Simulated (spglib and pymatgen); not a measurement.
DyZn$_{5}$: a form to analyse

```cif
data_DyZn5
_chemical_formula_sum 'Dy1 Zn5'
_space_group_name_H-M_alt 'P6/mmm'
_space_group_IT_number 191
_space_group_name_Hall '-P 6 2'
_cell_length_a 5.22875
_cell_length_b 5.22875
_cell_length_c 4.17600
_cell_angle_alpha 90.000
_cell_angle_beta 90.000
_cell_angle_gamma 120.000
loop_
_atom_site_label
_atom_site_type_symbol
_atom_site_symmetry_multiplicity
_atom_site_Wyckoff_symbol
_atom_site_fract_x
_atom_site_fract_y
_atom_site_fract_z
_atom_site_occupancy
Dy1 Dy 1 a 0.00000 0.00000 0.00000 1
Zn1 Zn 3 g 0.50000 0.50000 0.50000 1
Zn2 Zn 2 c 0.33333 0.66667 0.00000 1
```

**Question.** Compute the powder pattern for Co Kα radiation (λ = 1.79026 Å).

**Answer.** Simulated powder pattern, Co Kα, λ = 1.79026 Å (kinematic, ideal powder, no thermal factors, no anomalous dispersion; the 30 strongest lines at most, above 1 %, up to 2θ = 90°):

```tsv
2θ (°)	d (Å)	I/Imax (%)	hkl
24.75	4.176	5.0	(0001)
33.91	3.070	46	(1 0 -1 1)
40.04	2.614	31	(1 1 -2 0)
46.58	2.264	35	(2 0 -2 0)
47.65	2.216	100	(1 1 -2 1)
50.77	2.088	26	(0002)
53.45	1.990	7.4	(2 0 -2 1)
66.55	1.632	15	(1 1 -2 2)
68.84	1.584	13	(2 1 -3 1)
71.35	1.535	20	(2 0 -2 2)
72.75	1.509	5.6	(3 0 -3 0)
78.19	1.420	24	(3 0 -3 1)
84.56	1.331	3.9	(1 0 -1 3)
86.44	1.307	18	(2 2 -4 0)
```

Coordinates from mp-30627 of the Materials Project (computed, not measured). Worked out with spglib and pymatgen to 0.01 Å.
